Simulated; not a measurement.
The pair A = AsH3 (SMILES [AsH3]) (first 4 atoms), B = C3H8 (SMILES CCC); geometry from B3LYP-D3(BJ)/def2-TZVP.
(charge 0, multiplicity 1):
```xyz
15

As    -0.33782    -0.14149    -0.37312
H      0.04430     0.01413    -1.84203
H      0.72880    -1.20704    -0.14916
H      0.60854     0.97519     0.05119
C      0.65054    -0.83347     4.66507
C      0.16120    -0.27492     3.33162
C     -0.68387     0.98551     3.49171
H      1.25285    -1.73333     4.52664
H      1.26291    -0.10025     5.19592
H     -0.19026    -1.09101     5.31394
H     -0.42209    -1.03917     2.80939
H      1.02205    -0.05789     2.69219
H     -1.03147     1.36087     2.52770
H     -1.56412     0.79018     4.10910
H     -0.11248     1.78180     3.97517
```

Correlated levels freeze the cores. Filled d and f shells under p-block atoms count as core. MP2 and its Hartree–Fock in aug-cc-pVTZ are density fitted.

Codes used: unnamed code (Gaussian orbitals).

The counterpoise-corrected interaction energy is E(AB) − E(A in the pair's basis) − E(B in the pair's basis). Total energies (hartree):

| level | AB | A in the pair's basis | B in the pair's basis |
|---|---|---|---|
| HF/aug-cc-pVDZ | -2354.1752796 | -2235.9005610 | -118.2764540 |
| MP2/aug-cc-pVDZ | -2354.7728919 | -2236.0325708 | -118.7386300 |
| HF/aug-cc-pVTZ | -2354.2801685 | -2235.9735590 | -118.3083459 |
| MP2/aug-cc-pVTZ | -2354.9964604 | -2236.1342531 | -118.8601490 |
| CCSD(T)/aug-cc-pVDZ | -2354.8699453 | -2236.0652417 | -118.8031594 |

Task: Work out the counterpoise-corrected interaction energy at the basis-set limit: extrapolate the MP2 correlation part as X⁻³, take Hartree–Fock from the larger set, and add the CCSD(T) − MP2 difference of aug-cc-pVDZ.

Result: 
1. Differences (1 hartree = 627.509 kcal/mol): HF/aug-cc-pVDZ 1.089; MP2/aug-cc-pVDZ -1.061; HF/aug-cc-pVTZ 1.090; MP2/aug-cc-pVTZ -1.292; CCSD(T)/aug-cc-pVDZ -0.969.
2. Correlation parts, MP2 less HF: -2.150 in aug-cc-pVDZ (X = 2), -2.381 in aug-cc-pVTZ (X = 3).
3. Limit (3³·(-2.381) − 2³·(-2.150))/(3³ − 2³) = -2.478; with HF/aug-cc-pVTZ it gives -1.389.
4. CCSD(T) less MP2 in aug-cc-pVDZ: 0.092.
Result: -1.30 kcal/mol, against -1.06 at MP2/aug-cc-pVDZ. It is an estimate of this method's limit, not of the exact value.

The program is a code for electronic structure.
